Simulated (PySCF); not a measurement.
Gas-phase reaction: 3 AlH + 3 CH₄ + C₃H₆ (cyclic) = 3 AlH(CH₃)₂

Computed with PySCF and rigid-rotor harmonic-oscillator thermochemistry at 1 bar. † marks an energy on the PBE0/def2-TZVP geometry and frequencies; other levels use their own. MP2 freezes the core. All species are closed-shell singlets. Methyl groups turn as free rotors in AlH(CH₃)₂. AlH(CH₃)₂: computed as isolated molecules; such fragments, hydroxides, amides, oligomers or adducts are transient or little studied in the gas. MP2 isn't extrapolated to the basis-set limit; its ΔH°(298 K) is -560.3 kJ in def2-SVP and -603.6 kJ in def2-TZVPP. The harmonic model lacks anharmonicity and excited electronic states, which grow with temperature; levels with a mode under 35 cm⁻¹ are left out.

ΔH° and ΔS° at 298 K: BLYP/def2-TZVP† -499 kJ, -425 J/K; MP2/def2-SVP† -560 kJ, -425 J/K; PBE/def2-TZVP† -559 kJ, -425 J/K; PBE0/def2-SVP† -578 kJ, -425 J/K; PBE0/def2-TZVP -576 kJ, -425 J/K; r2SCAN/def2-TZVP† -639 kJ, -425 J/K.

Q: With the heat capacities included, give log10 K (1 bar) at 500, 800, 1200, 1800, 2000 K from BLYP/def2-TZVP†, MP2/def2-SVP†, PBE/def2-TZVP†, PBE0/def2-SVP†, PBE0/def2-TZVP, r2SCAN/def2-TZVP†.

A: 
```tsv
T (K)	BLYP/def2-TZVP†	MP2/def2-SVP†	PBE/def2-TZVP†	PBE0/def2-SVP†	PBE0/def2-TZVP	r2SCAN/def2-TZVP†
500	30.0	36.4	36.3	38.3	38.1	44.7
800	10.8	14.9	14.8	16.1	15.9	20.0
1200	0.5	3.2	3.1	4.0	3.9	6.6
1800	-6.2	-4.4	-4.4	-3.9	-3.9	-2.1
2000	-7.5	-5.9	-5.9	-5.4	-5.4	-3.8
```
